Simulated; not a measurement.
A self-consistent single point of InP (R3m, 2 atoms in the cell) with the unnamed code.

Level of theory: LDA (PW92), PAW files made with PBE (plane waves; the unnamed code).

The change in words: lattice scaled by 0.98; basis.ecutwfc: 420 eV → 1010 eV. Reference geometry:
```xyz
2
Lattice="0.0000 2.9262 2.9262 2.9262 0.0000 2.9262 2.9262 2.9262 0.0000" Properties=species:S:1:pos:R:3 pbc="T T T"
In     0.0289     0.0289     0.0289
P      1.4631     1.4631     1.4631
```

Reference input (self-consistent single point, DFT, LDA (PW92), plane waves, PAW files made with PBE): basis.ecutwfc = 420 eV; kpoints.mp_grid.grid = 7 7 7; hamiltonian.xc = lda; hamiltonian.pseudopotentials = {kind: paw} (the program's default PAW files); scf.occupations.method = fermi_dirac; scf.occupations.width = 0.02 eV. This run's input differs from it in these lines:

Input for the unnamed code:
```diff
@@ -3,5 +3,5 @@
   lattice:
-    - [0.00000000, 2.92619500, 2.92619500]
-    - [2.92619500, 0.00000000, 2.92619500]
-    - [2.92619500, 2.92619500, 0.00000000]
+    - [0.00000000, 2.86767100, 2.86767100]
+    - [2.86767100, 0.00000000, 2.86767100]
+    - [2.86767100, 2.86767100, 0.00000000]
   atoms:
@@ -10,3 +10,3 @@
 basis:
-  ecutwfc: 420.0 eV
+  ecutwfc: 1010.0 eV
 kpoints:
```

Output (repeated stretches shortened):

```
SCF iter   1: F=—  HF=-6183.848531 eV  |F-HF|=—  |Δ(HF+E_count)|=         —  Δρ=3.53e-2  dr2=8.60e-1  ethr=3.10e-3  ⟨swp⟩=6.7  Hψ=4044  notcnv=0
all-band conjugate gradients solve this SCF's bands
preconditioner: auto → none
SCF iter   2: F=—  HF=-6183.584840 eV  |F-HF|=—  |Δ(HF+E_count)|=   2.64e-1  Δρ=1.59e-2  dr2=9.03e-2  ethr=3.10e-3  ⟨swp⟩=3.5  Hψ=1538  notcnv=0
SCF iter   3: F=—  HF=-6183.565295 eV  |F-HF|=—  |Δ(HF+E_count)|=   1.95e-2  Δρ=6.00e-3  dr2=1.18e-2  ethr=5.02e-4  ⟨swp⟩=3.6  Hψ=1088  notcnv=0
SCF iter   4: F=—  HF=-6183.562898 eV  |F-HF|=—  |Δ(HF+E_count)|=   2.40e-3  Δρ=8.20e-4  dr2=1.60e-4  ethr=6.57e-5  ⟨swp⟩=3.3  Hψ=1159  notcnv=0
SCF iter   5: F=—  HF=-6183.562862 eV  |F-HF|=—  |Δ(HF+E_count)|=   3.59e-5  Δρ=1.45e-4  dr2=5.91e-6  ethr=8.87e-7  ⟨swp⟩=2.0  Hψ=980  notcnv=0
SCF iter   6: F=—  HF=-6183.562876 eV  |F-HF|=—  |Δ(HF+E_count)|=   1.37e-5  Δρ=1.91e-5  dr2=1.53e-7  ethr=3.28e-8  ⟨swp⟩=3.1  Hψ=1060  notcnv=0
SCF iter   7: F=-6183.562876 eV  HF=-6183.562876 eV  |F-HF|=2.51e-9  |Δ(HF+E_count)|=   2.29e-8  Δρ=2.13e-6  dr2=3.09e-9  ethr=5.56e-10  ⟨swp⟩=7.5  Hψ=3097  notcnv=0
SCF 1 converged in 7 iterations: F = -6183.562876 eV  dr2 = 3.09e-9
Free energy (F): -6183.562876 eV
Internal energy: -6183.562876 eV  (E = F + TS)
E sigma→0 (E₀):  -6183.562876 eV
Fermi energy:    8.087369 eV
--- Forces (eV/Å), atoms counted from 1 ---
  atom   1  In    -0.29015197    -0.29015197    -0.29015197
  atom   2  P      0.29015531     0.29015531     0.29015531
--- Stress (GPa, compression-positive) ---
        3.840028       1.076939       1.076939
        1.076939       3.840028       1.076939
        1.076939       1.076939       3.840028
  P = ⅓ Tr σ = 3.8400 GPa (38.400 kbar)
  The stress holds the Pulay correction. Without it, at fixed plane waves, as pw.x and ABINIT print it: P = 3.8392 GPa
```

The run converged in 7 iterations. Against the reference run the free energy goes up by 11.6 meV/atom, the pressure goes from -0.86 to 3.84 GPa, the largest force goes from 0.437 to 0.503 eV/Å and the gap on the mesh goes from 0.448 to 0.777 eV.

The starting cell has typed, rounded lattice constants, without a prior relaxation at this level. Its lattice was rescaled by up to half a per cent. One atom was moved a little off its site on purpose. For this run, on top of that: lattice scaled by 0.98. The unnamed code's pressure includes its estimate of the finite-basis (Pulay) stress.
